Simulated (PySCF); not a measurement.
Gas-phase reaction: 2 Si2H6 + 3 SiO(OH)2 + 2 Si ⇌ 3 (H2SiO)3

Energies from PySCF, thermal terms from the rigid-rotor harmonic-oscillator model, ideal gas at 1 bar. † marks an energy on the PBE0/def2-TZVP geometry and frequencies; other levels use their own. MP2 freezes the core. 6-31G* has spherical d functions here. Open shells (unrestricted): Si (multiplicity 3, electronic degeneracy 9); the rest are closed-shell singlets. Spin-orbit splitting is ignored; it lowers the true energy and changes the entropy of Si. B3LYP is the form with VWN-RPA correlation. SiO(OH)2, (H2SiO)3: computed as isolated molecules; such fragments, hydroxides, amides, oligomers or adducts are transient or little studied in the gas. MP2 isn't extrapolated to the basis-set limit; its ΔH°(298 K) is -2128.7 kJ in def2-SVP and -2233.4 kJ in def2-TZVPP. The harmonic model lacks anharmonicity and excited electronic states, which grow with temperature; levels with a mode under 35 cm⁻¹ are left out. Internal rotation in Si2H6, SiO(OH)2 is treated as a harmonic vibration of one conformer, which makes the entropy rough. Soft modes under 120 cm⁻¹ make the harmonic entropy rough for (H2SiO)3.

```tsv
level	ΔE electronic, kJ	ΔH°(298 K), kJ	ΔS°(298 K), J/K	ΔG°(2500 K), kJ
B3LYP/def2-TZVP†	-2131	-2130	-706	-392
BLYP/def2-TZVP†	-1993	-1992	-706	-253
HF/6-31G*	-2156	-2149	-712	-384
MP2/def2-TZVPP†	-2234	-2233	-706	-495
PBE/def2-SVP	-2001	-1999	-687	-316
PBE0/def2-SVP†	-2093	-2092	-706	-353
ωB97X-V/def2-TZVP†	-2287	-2286	-706	-548
```
ΔH° is lowest at ωB97X-V/def2-TZVP† and highest at BLYP/def2-TZVP†. No reference value is set beside these.
